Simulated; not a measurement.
**Convergence study of the k-point mesh for Al2Te5 (Cm, 7 atoms in the cell)**

```yaml
crystal:
  lattice:
    - [7.00893, -2.08407, 0.00000]
    - [7.00893, 2.08407, 0.00000]
    - [-6.19677, 0.00000, 8.10187]
  atoms:
    - { symbol: Al, position: [0.37323, 0.37323, 0.60428] }
    - { symbol: Al, position: [0.62950, 0.62950, 0.40189] }
    - { symbol: Te, position: [0.58146, 0.58146, 0.87375] }
    - { symbol: Te, position: [0.41854, 0.41854, 0.12625] }
    - { symbol: Te, position: [0.00000, 0.00000, 0.00000] }
    - { symbol: Te, position: [0.18148, 0.18148, 0.59993] }
    - { symbol: Te, position: [0.81852, 0.81852, 0.40007] }
```

Method: LDA (PW92), default PAW files made with PBE (plane waves).

Base settings: basis.ecutwfc = 420 eV; kpoints.mp_grid.grid = 5 5 2; hamiltonian.xc = lda; hamiltonian.pseudopotentials = {kind: paw} (the program's default PAW files); scf.occupations.method = fermi_dirac; scf.occupations.width = 0.02 eV.

The second cell is the first with its lattice scaled by 0.98.

Only quantities that move along the ladder and can be compared are tabulated.

The count of work is k-points × plane waves × bands × iterations; it is no time. Core times come from one kind of shared machine, to one figure; runs under 30 s give none.

The starting cell comes from a database of computed structures (which also holds hypothetical and non-ambient phases and stackings), without a prior relaxation at this level. Its lattice was rescaled by up to half a per cent. One atom was moved a little off its site on purpose. Spin-orbit coupling is off. The program's pressure includes its estimate of the finite-basis (Pulay) stress.

| kpoints.mp_grid.grid | free energy less the last step's (meV/atom) | energy of the compressed cell less the first (meV/atom) | pressure (GPa) | largest difference of a force vector from the last step's (eV/Å) | gap on the mesh (eV) | count of work / last | core time / last (rough) |
|---|---|---|---|---|---|---|---|
| 2 2 1 | 91.19 | 7.74 | -0.79 | 0.479 | 1.297 | 0.0071 | – |
| 3 3 2 | 11.02 | 0.68 | -1.32 | 0.083 | 1.147 | 0.019 | – |
| 4 4 2 | 4.33 | 0.27 | -1.35 | 0.023 | 0.980 | 0.033 | – |
| 5 5 2 | 2.88 | 0.53 | -1.33 | 0.029 | 1.086 | 0.042 | – |
| 5 5 3 | 2.99 | 0.54 | -1.33 | 0.027 | 1.066 | 0.057 | – |
| 6 6 3 | 1.55 | 0.56 | -1.33 | 0.009 | 1.070 | 0.080 | 0.07 |
| 7 7 3 | 0.55 | 0.43 | -1.34 | 0.002 | 1.024 | 0.10 | 0.10 |
| 7 7 4 | 0.54 | 0.43 | -1.34 | 0.002 | 1.010 | 0.14 | 0.1 |
| 8 8 4 | 0.13 | 0.34 | -1.35 | 0.002 | 0.972 | 0.18 | 0.2 |
| 9 9 5 | 0.04 | 0.31 | -1.35 | 0.001 | 1.000 | 0.27 | 0.2 |
| 10 10 5 | 0.03 | 0.31 | -1.35 | 0.000 | 1.008 | 0.33 | 0.3 |
| 11 11 6 | 0.02 | 0.32 | -1.35 | 0.000 | 0.987 | 0.48 | 0.5 |
| 12 12 6 | 0.01 | 0.32 | -1.35 | 0.000 | 0.972 | 0.57 | 0.6 |
| 13 13 7 | 0.01 | 0.32 | -1.35 | 0.000 | 0.985 | 0.76 | 0.7 |
| 15 15 7 | 0.00 | 0.32 | -1.35 | 0.000 | 0.982 | 1.0 | 1 |

Coarsest kpoints.mp_grid.grid that holds the free energy within 2 meV/atom of the last step, with all finer ones: 6 6 3, at 0.080 of the last step's count of work and about 0.07 of the last step's time; the step before is off by 3.0 meV/atom.

Coarsest kpoints.mp_grid.grid that holds the forces within 0.005 eV/Å of the last step, with all finer ones: 7 7 3, at 0.10 of the last step's count of work and about 0.10 of the last step's time; the step before is off by 0.009 eV/Å.

The energy difference between the two cells stays within 1 meV/atom of the last step's from 3 3 2 on, the total only from 7 7 3 on: much of the error is common to both cells and cancels.

Two neighbours can agree and both be off: 5 5 2 and 5 5 3 differ by 0.11 meV/atom in the free energy, yet lie about 3.0 meV/atom from the last step.

The gap on the mesh jumps up and down from mesh to mesh; it is no smooth measure of convergence.

Left out of this page: 2 runs of the series stopped by limits of time or memory.

Keys are those of the program.
